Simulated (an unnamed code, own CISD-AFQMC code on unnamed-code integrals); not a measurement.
CHGeN, SMILES `N#[C][GeH]` (excited triplet) (charge 0, multiplicity 3). This triplet is an excited state, 1.44 eV above the relaxed singlet at the level B3LYP/cc-pVTZ // PBE0-D3(BJ)/def2-TZVP (unnamed code).

Cartesian coordinates (Å):
```xyz
4

N      1.9898     0.0032     0.3635
C      0.8819     0.1021     0.0412
Ge    -0.8809     0.3504    -0.5730
H     -1.9908    -0.4557     0.1214
```
Charge 0, spin multiplicity 3.

Frozen-core correlation energies in cc-pVDZ at a geometry from PBE0-D3(BJ)/def2-TZVP, on an HF energy of -2168.17450 Ha (<S^2> = 2.13). Wave-function levels are from the unnamed code, the walk from an own CISD-AFQMC code on the unnamed code integrals (time step 0.005/Ha, trial state from CCSD amplitudes, largest double 0.08).

```json
[
 {"level": "MP2", "correlation energy (mHa)": "-340.5"},
 {"level": "CCSD", "correlation energy (mHa)": "-369.0"},
 {"level": "CCSD(T)", "correlation energy (mHa)": "-384.7"}
]
```

Question: What correlation energy does phaseless AFQMC give, and where does it lie among these levels?

Answer: -386.7 ± 0.4 mHa (one standard error). AFQMC minus each level: MP2 -46.2 mHa, CCSD -17.7 mHa, CCSD(T) -2.0 mHa. The trial state is poor here (a large double or spin contamination), so the constraint can bias the walk beyond its error bar.
